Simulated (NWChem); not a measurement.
System: CH4N2O2Si; SMILES [Si@@H](N)(O)N=C=O

```xyz
10

N     -1.2701    -1.8012     0.3665
Si     0.0110    -0.9115    -0.3749
O      1.4780    -1.3202     0.3150
N     -0.0607     0.8034    -0.1422
C     -0.0399     2.0015     0.0123
O     -0.0383     3.1750     0.1648
H     -1.4912    -1.6602     1.3559
H     -2.1208    -1.9789    -0.1729
H     -0.0896    -1.1806    -1.8428
H      1.5848    -2.2816     0.4263
```
Atoms are numbered in this order, from 1.

Results from NWChem. Pople sets run with spherical d functions. Medium grid unless said otherwise, to which SCAN and Minnesota functionals are sensitive. Coordinates come from a PBE-D3(BJ)/def2-SVP optimisation. Total energies of different functionals are on different scales.

```tsv
level	energy (Ha)	highest occupied level (eV)	orbital gap (eV)	dipole (D)
B3LYP/6-31G*	-590.0608	?	?	3.91
PBE/6-31G*	-589.5632	-6.21	6.11	3.81
r2SCAN0/6-31G*	-589.8178	-8.02	9.08	4.02
OLYP/6-31G*	-589.9504	-6.08	6.16	3.77
MPW1K/6-31G*	-589.9448	-8.91	10.41	4.05
MN15-L/6-31G*	-589.7073	-6.88	7.36	3.86
KT2/6-31G*	-597.1431	-6.33	6.14	3.81
BLYP/6-31G*	-589.9716	-6.02	6.07	3.79
LC-BLYP (range parameter 0.33 per bohr)/6-31G*	-589.2211	-9.96	12.82	3.90
M06/6-31G*	-589.8870	-7.87	8.71	4.02
```

Some entries are withheld; supply them.


- B3LYP/6-31G*, highest occupied level (eV): -7.43
- B3LYP/6-31G*, orbital gap (eV): 8.06
